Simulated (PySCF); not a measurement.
Gas-phase reaction: MoOF4 + 4 Cl2 + MoO3 ⇌ 2 MoO2Cl2 + 4 ClF

Energies from PySCF, thermal terms from the rigid-rotor harmonic-oscillator model, ideal gas at 1 bar. S°(298 K) at PBE0/def2-TZVP differs from the NASA 1993 table for MoO3 (+7 J/mol/K); whether the harmonic model or the table's entry is off was not settled. † marks an energy on the PBE0/def2-TZVP geometry and frequencies. MP2 freezes the core. All species are closed-shell singlets. B3LYP is the form with VWN-RPA correlation. Mo: scalar-relativistic def2 core potential, no spin-orbit coupling. MP2 isn't extrapolated to the basis-set limit; its ΔH°(298 K) is 107.3 kJ in def2-SVP and 122.8 kJ in def2-TZVPP. The harmonic model lacks anharmonicity and excited electronic states, which grow with temperature; levels with a mode under 35 cm⁻¹ are left out. Strong static correlation: MoO3. Soft modes under 120 cm⁻¹ make the harmonic entropy rough for MoOF4, MoO2Cl2.

| level | ΔE electronic, kJ | ΔH°(298 K), kJ | ΔS°(298 K), J/K | ΔG°(1200 K), kJ |
|---|---|---|---|---|
| B3LYP/def2-TZVP† | 196 | 195 | 36 | 151 |
| M06-2X/def2-TZVP† | 166 | 165 | 36 | 121 |
| MP2/def2-TZVPP† | 123 | 123 | 36 | 78 |
| PBE0/def2-QZVP† | 203 | 203 | 36 | 158 |
| PBE0/def2-SVP† | 213 | 213 | 36 | 168 |
| r2SCAN/def2-TZVP† | 205 | 205 | 36 | 160 |
| LDA/def2-TZVP† | 211 | 210 | 36 | 166 |
| ωB97X-V/def2-TZVP† | 185 | 185 | 36 | 141 |
ΔH° is lowest at MP2/def2-TZVPP† and highest at PBE0/def2-SVP†. No reference value is set beside these.
